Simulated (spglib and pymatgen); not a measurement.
TiSO5 structure problem

```cif
data_O40S8Ti8
_chemical_formula_sum 'Ti8 S8 O40'
_space_group_name_H-M_alt 'C2/c'
_space_group_IT_number 15
_space_group_name_Hall '-C 2yc'
_cell_length_a 5.13072
_cell_length_b 13.75818
_cell_length_c 9.46259
_cell_angle_alpha 90.000
_cell_angle_beta 90.307
_cell_angle_gamma 90.000
loop_
_atom_site_label
_atom_site_type_symbol
_atom_site_symmetry_multiplicity
_atom_site_Wyckoff_symbol
_atom_site_fract_x
_atom_site_fract_y
_atom_site_fract_z
_atom_site_occupancy
Ti1 Ti 4 e 0.00000 0.58750 0.25000 1
Ti2 Ti 4 d 0.25000 0.25000 0.50000 1
S1 S 8 f 0.25140 0.39200 0.06810 1
O1 O 8 f 0.01050 0.15160 0.58580 1
O2 O 8 f 0.27360 0.06910 0.07680 1
O3 O 8 f 0.22370 0.46840 0.17130 1
O4 O 8 f 0.29720 0.17050 0.34300 1
O5 O 8 f 0.05360 0.31500 0.09160 1
```

**Question.** Compute the powder pattern for Fe Kα radiation (λ = 1.93735 Å).

**Answer.** Simulated powder pattern, Fe Kα, λ = 1.93735 Å (kinematic, ideal powder, no thermal factors, no anomalous dispersion; the 30 strongest lines at most, above 1 %, up to 2θ = 90°):

```csv
2θ (°),d (Å),I/Imax (%),hkl
23.25,4.807,18,(110)
23.63,4.731,15,(002)
26.07,4.295,5.1,(-1 1 1)
26.18,4.277,5.6,(111)
28.78,3.898,23,(022)
32.71,3.440,7.2,(040)
33.47,3.364,34,(112)
35.02,3.219,100,(-1 3 1)
35.10,3.212,17,(131)
39.49,2.867,31,(023)
40.85,2.776,2.1,(-1 3 2)
40.99,2.767,4.8,(132)
44.37,2.565,6.4,(200)
49.49,2.314,4.8,(133)
51.00,2.250,8.7,(202)
53.28,2.160,2.4,(-1 5 2)
57.58,2.011,5.8,(-2 4 1)
57.70,2.008,5.5,(241)
60.43,1.925,8.7,(-1 5 3)
62.97,1.855,2.4,(063)
63.71,1.835,2.3,(170)
66.88,1.758,4.6,(115)
69.69,1.695,5.6,(-1 5 4)
70.34,1.682,4.0,(224)
71.50,1.658,2.6,(045)
72.08,1.646,5.3,(064)
73.99,1.610,12,(-2 6 2)
74.19,1.606,4.4,(262)
75.70,1.579,9.8,(331)
85.02,1.434,5.0,(046)
```

Structure: Materials Project mp-505270, relaxed with DFT. (spglib and pymatgen; tolerance 0.01 Å.)
